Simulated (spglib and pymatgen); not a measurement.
An unreduced description of a crystal follows.

```
La2Ge4Pd3Pt
1.0
   -4.44685     0.00000     0.00000
   -4.44685     0.00000   -10.19751
   -4.44685    -4.44685    10.19751
Ge La Pd Pt
4 2 3 1
Cartesian
 -9.86903  -1.60731  -5.80238
 -5.42218  -1.60731   1.83973
-12.09245  -3.83074  -0.70801
 -7.64560  -3.83074   6.93410
 -7.64560  -3.83074   3.11544
 -5.42218  -1.60731  -1.98372
 -7.64560  -1.60731  -4.53290
 -3.19875  -1.60731   0.56586
 -5.42218  -3.83074   5.66461
 -9.86903  -3.83074   0.56586
```

Q: Find the space group, the conventional cell and the occupied Wyckoff positions.

A: Tetragonal, point group -42m, Pearson symbol tP10; the primitive cell holds 10 atoms. Sites, in one of the equivalent choices of origin:

Space group P-4m2 (No. 115); a = b = 4.447 Å, c = 10.198 Å, α = β = γ = 90.00°

| atom | site | symmetry | x | y | z |
|---|---|---|---|---|---|
| La | 2g | 2mm. | 0.0000 | 0.5000 | 0.2500 |
| Ge | 2g | 2mm. | 0.5000 | 0.0000 | 0.1249 |
| Ge | 2g | 2mm. | 0.5000 | 0.0000 | 0.3755 |
| Pd | 1d | -4m2 | 0.0000 | 0.0000 | 0.5000 |
| Pd | 1a | -4m2 | 0.0000 | 0.0000 | 0.0000 |
| Pd | 1c | -4m2 | 0.5000 | 0.5000 | 0.5000 |
| Pt | 1b | -4m2 | 0.5000 | 0.5000 | 0.0000 |

Coordinates from mp-1223497 of the Materials Project (computed, not measured). Analysis: spglib and pymatgen, 0.01 Å.
